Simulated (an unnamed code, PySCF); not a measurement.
Constitutional and geometric isomers with formula C2H3NO. Isolated molecules, 0 K electronic values unless said otherwise. One relaxed conformer stands for each flexible species; it need not be the lowest. Strings in code marks are SMILES.

Quantity: electronic energy of isomers of C2H3NO relative to `[H]/N=C/C=O` (N–C–C–O torsion 180°), in kcal/mol. The restricted reference of `[H]/N=C/C=O` and `C=NC=O` is unstable towards unrestricted orbitals.

Level 1: frozen-core CCSD(T)/6-31g // B3LYP-D3(BJ)/def2-TZVP (unnamed code)
Level 2: PBE-D3(BJ)/def2-TZVP // B3LYP-D3(BJ)/def2-TZVP (PySCF)
Level 3: B3LYP/6-31G* // B3LYP-D3(BJ)/def2-TZVP (PySCF)
Level 4: frozen-core MP2/6-31G* // B3LYP-D3(BJ)/def2-TZVP (PySCF)

| species | level 2 | level 3 | level 4 |
|---|---|---|---|
| `COC#N` | 7.51 | 5.20 | 2.78 |
| `NC#CO` | 34.7 | 43.4 | 44.8 |
| `NC=C=O` | 3.96 | 9.92 | 11.9 |
| `N=C=CO` | 18.3 | 25.8 | 30.3 |
| `C=NC=O` (C–N–C–O torsion 67°) | -2.35 | -2.95 | -1.53 |
| `[H]/N=C1/CO1` | 14.5 | 19.6 | 20.1 |

Task: What does level 1 give for each?

Result: 
- `COC#N`: 7.95
- `NC#CO`: 41.7
- `NC=C=O`: 13.5
- `N=C=CO`: 27.2
- `C=NC=O` (C–N–C–O torsion 67°): 1.79
- `[H]/N=C1/CO1`: 35.1
